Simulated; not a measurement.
Worked example: self-consistent single point of CdSe (P3m1, 4 atoms in the cell) in the unnamed code.

Computed with PBEsol, default PAW files made with PBE (plane waves; the unnamed code).

The change in words: 1 x 1 x 1 supercell, one Se atom moved by 0.02 angstrom along z. Reference geometry:
```
CELL_PARAMETERS angstrom
      2.14355    -3.71274     0.00000
      2.14355     3.71274     0.00000
      0.00000     0.00000     6.98897
ATOMIC_POSITIONS crystal
  Cd 0.66667 0.33333 0.50000
  Cd 0.33333 0.66667 0.00000
  Se 0.66667 0.33333 0.87600
  Se 0.33333 0.66667 0.37600
```

Reference input (self-consistent single point, DFT, PBEsol, plane waves, default PAW files made with PBE): basis.ecutwfc = 420 eV; kpoints.mp_grid.grid = 7 7 4; hamiltonian.xc = pbesol; hamiltonian.pseudopotentials = {kind: paw} (the program's default PAW files); scf.occupations.method = fermi_dirac; scf.occupations.width = 0.05 eV. This run's input differs from it in these lines:

Input for the unnamed code:
```diff
@@ -9,3 +9,3 @@
     - { symbol: Se, position: [0.666667, 0.333333, 0.876000] }
-    - { symbol: Se, position: [0.333333, 0.666667, 0.376000] }
+    - { symbol: Se, position: [0.333333, 0.666667, 0.378862] }
 basis:
```

Output (repeated stretches shortened):

```
SCF iter   1: F=—  HF=-27218.817071 eV  |F-HF|=—  |Δ(HF+E_count)|=         —  Δρ=4.20e-3  dr2=2.31e-2  ethr=1.77e-3  ⟨swp⟩=6.2  Hψ=4507  notcnv=0  defer=14
all-band conjugate gradients solve this SCF's bands
preconditioner: auto → Resta (q_TF=auto, 2.537 Å⁻¹)
SCF iter   2: F=—  HF=-27218.811175 eV  |F-HF|=—  |Δ(HF+E_count)|=   5.90e-3  Δρ=1.61e-3  dr2=4.40e-3  ethr=3.21e-5  ⟨swp⟩=2.1  Hψ=2054  notcnv=0  defer=73
   [... lines left out ...]
SCF iter   4: F=—  HF=-27218.810529 eV  |F-HF|=—  |Δ(HF+E_count)|=   1.33e-4  Δρ=1.71e-4  dr2=4.80e-5  ethr=6.50e-7  ⟨swp⟩=2.0  Hψ=1653  notcnv=0  defer=73
SCF iter   5: F=—  HF=-27218.810596 eV  |F-HF|=—  |Δ(HF+E_count)|=   6.67e-5  Δρ=5.90e-5  dr2=4.42e-6  ethr=6.66e-8  ⟨swp⟩=2.0  Hψ=1637  notcnv=0  defer=73
SCF iter   6: F=—  HF=-27218.810601 eV  |F-HF|=—  |Δ(HF+E_count)|=   5.08e-6  Δρ=2.38e-5  dr2=7.17e-7  ethr=6.15e-9  ⟨swp⟩=2.2  Hψ=2055  notcnv=0  defer=73
SCF iter   7: F=-27218.810602 eV  HF=-27218.810602 eV  |F-HF|=1.22e-7  |Δ(HF+E_count)|=   1.12e-6  Δρ=5.09e-6  dr2=4.59e-8  ethr=1.39e-10  ⟨swp⟩=7.0  Hψ=5596  notcnv=0
SCF 1 converged in 7 iterations: F = -27218.810602 eV  dr2 = 4.59e-8
Free energy (F): -27218.810602 eV
Internal energy: -27218.810558 eV  (E = F + TS)
E sigma→0 (E₀):  -27218.810580 eV
Entropy (-TS):   -0.000044 eV (-0.011 meV/atom)
Fermi energy:    7.823004 eV
--- Forces (eV/Å), atoms counted from 1 ---
  atom   1  Cd     0.00000000     0.00000000     0.02478490
  atom   2  Cd     0.00000000    -0.00000000     0.07243013
  atom   3  Se     0.00000000     0.00000000     0.04220622
  atom   4  Se    -0.00000000    -0.00000000    -0.13937412
--- Stress (GPa, compression-positive) ---
        0.716633      -0.000000       0.000000
        0.000000       0.716633       0.000000
        0.000000       0.000000       0.434004
  P = ⅓ Tr σ = 0.6224 GPa (6.224 kbar)
  The stress holds the Pulay correction. Without it, at fixed plane waves, as pw.x and ABINIT print it: P = 0.5970 GPa
```

The run converged in 7 iterations. Against the reference run the free energy stays essentially unchanged (within 1 meV/atom), the pressure stays at 0.62 GPa, the largest force goes from 0.003 to 0.139 eV/Å and the gap on the mesh hardly changes (0.565 to 0.569 eV).

The starting cell has typed, rounded lattice constants, without a prior relaxation at this level. Its lattice was rescaled by up to half a per cent. For this run, on top of that: 1 x 1 x 1 supercell, one Se atom moved by 0.02 angstrom along z. The unnamed code's pressure includes its estimate of the finite-basis (Pulay) stress.
